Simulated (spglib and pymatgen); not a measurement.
**Dy₂Ga₈Co: one structure**

Here is the system:

```xyz
11
Lattice="4.1896 0.0000 0.0000 0.0000 4.1896 0.0000 0.0000 0.0000 11.0286" Properties=species:S:1:pos:R:3 pbc="T T T"
Dy     0.0000     0.0000     7.6609
Dy     0.0000     0.0000     3.3677
Ga     2.0948     0.0000     9.7591
Ga     2.0948     0.0000     1.2695
Ga     0.0000     2.0948     9.7591
Ga     0.0000     2.0948     1.2695
Ga     2.0948     0.0000     5.5143
Ga     0.0000     2.0948     5.5143
Ga     2.0948     2.0948     7.6708
Ga     2.0948     2.0948     3.3578
Co     0.0000     0.0000     0.0000
```

Task: Find the space group, the conventional cell and the occupied Wyckoff positions.

Result: Tetragonal, point group 4/mmm, Pearson symbol tP11; the primitive cell holds 11 atoms. Sites, in one of the equivalent choices of origin:

Space group P4/mmm (No. 123); a = 4.190 Å, b = 4.190 Å, c = 11.029 Å, α = 90.00°, β = 90.00°, γ = 90.00°

```tsv
atom	site	symmetry	x	y	z
Dy	2g	4mm	0.0000	0.0000	0.3054
Ga	4i	2mm.	0.0000	0.5000	0.1151
Ga	2e	mmm.	0.0000	0.5000	0.5000
Ga	2h	4mm	0.5000	0.5000	0.3045
Co	1a	4/mmm	0.0000	0.0000	0.0000
```

Structure: Materials Project mp-1102381, relaxed with DFT. Worked out with spglib and pymatgen to 0.01 Å.
